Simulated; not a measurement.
# Convergence study of the plane-wave cutoff for ZnO (P3m1, 4 atoms in the cell)

```
CELL_PARAMETERS angstrom
      1.62987    -2.82303     0.00000
      1.62987     2.82303     0.00000
      0.00000     0.00000     5.22563
ATOMIC_POSITIONS crystal
  Zn 0.66667 0.33333 0.50957
  Zn 0.33333 0.66667 0.00000
  O  0.66667 0.33333 0.88200
  O  0.33333 0.66667 0.38200
```

Level of theory: PBE (plane waves, PAW).

Base settings: basis.ecutwfc = 30.9 Ry; kpoints.mp_grid.grid = 9 9 5; hamiltonian.xc = pbe; hamiltonian.pseudopotentials = {kind: paw} (the program's default PAW files); scf.occupations.method = fermi_dirac; scf.occupations.width = 0.0015 Ry.

The second cell is the first with its lattice scaled by 0.98.

The mesh stays at the base's, so the ladder's end is converged at best in this setting alone.

The first pressure column holds the program's estimate of the finite-basis (Pulay) stress, which hides part of the cutoff error; the other is without it.

Only quantities that move along the ladder and can be compared are tabulated.

The count of work is k-points × plane waves × bands × iterations; it is no time. 

The starting cell has typed, rounded lattice constants, without a prior relaxation at this level. Its lattice was rescaled by up to half a per cent. One atom was moved a little off its site on purpose. In the base run, with a pressure of about 3 GPa the cell is away from its equilibrium volume at this level.

| basis.ecutwfc | free energy less the last step's (meV/atom) | energy of the compressed cell less the first (meV/atom) | pressure (GPa) | pressure without the Pulay estimate (GPa) | largest difference of a force vector from the last step's (eV/Å) | count of work / last |
|---|---|---|---|---|---|---|
| 10.7 Ry | 28401.79 | 193.99 | 21.25 | -988.06 | 0.368 | 0.088 |
| 12.5 Ry | 14701.87 | 94.64 | 7.95 | -586.23 | 0.547 | 0.10 |
| 14 Ry | 8430.11 | 84.83 | 15.87 | -381.87 | 0.113 | 0.12 |
| 15.4 Ry | 4863.47 | 114.52 | 12.23 | -251.70 | 0.228 | 0.13 |
| 16.9 Ry | 2636.78 | 66.54 | 12.42 | -157.27 | 0.247 | 0.15 |
| 18.4 Ry | 1356.98 | 72.22 | 7.53 | -92.62 | 0.206 | 0.15 |
| 21.7 Ry | 312.03 | 30.39 | 2.41 | -24.25 | 0.020 | 0.19 |
| 24.6 Ry | 89.97 | 32.19 | 2.70 | -5.41 | 0.005 | 0.20 |
| 27.9 Ry | 22.37 | 35.82 | 3.43 | 0.99 | 0.003 | 0.22 |
| 30.9 Ry | 5.86 | 36.19 | 3.50 | 2.78 | 0.001 | 0.28 |
| 33.8 Ry | 1.88 | 36.17 | 3.47 | 3.30 | 0.000 | 0.31 |
| 37.1 Ry | 1.02 | 36.11 | 3.46 | 3.43 | 0.000 | 0.35 |
| 41.5 Ry | 0.71 | 36.10 | 3.46 | 3.44 | 0.000 | 0.42 |
| 46.3 Ry | 0.47 | 36.08 | 3.46 | 3.44 | 0.000 | 0.50 |
| 54 Ry | 0.38 | 36.07 | 3.45 | 3.45 | 0.000 | 0.62 |
| 61.7 Ry | 0.22 | 36.06 | 3.45 | 3.44 | 0.000 | 0.77 |
| 74.2 Ry | 0.00 | 36.04 | 3.45 | 3.44 | 0.000 | 1.0 |

Coarsest basis.ecutwfc that holds the free energy within 5 meV/atom of the last step, with all finer ones: 33.8 Ry, at 0.31 of the last step's count of work; the step before is off by 5.9 meV/atom.

Coarsest basis.ecutwfc that holds the energy of the compressed cell less the first within 2 meV/atom of the last step, with all finer ones: 27.9 Ry, at 0.22 of the last step's count of work; the step before is off by 3.9 meV/atom.

Coarsest basis.ecutwfc that holds the pressure without the Pulay estimate within 0.5 GPa of the last step, with all finer ones: 33.8 Ry, at 0.31 of the last step's count of work; the step before is off by 0.66 GPa.

The energy difference between the two cells stays within 1 meV/atom of the last step's from 27.9 Ry on, the total only from 41.5 Ry on: much of the error is common to both cells and cancels.

At the lowest cutoff the pressure without the Pulay estimate lies 992 GPa under the last step's, the usual sign of Pulay stress in an incomplete plane-wave basis.

Keys are those of the program.
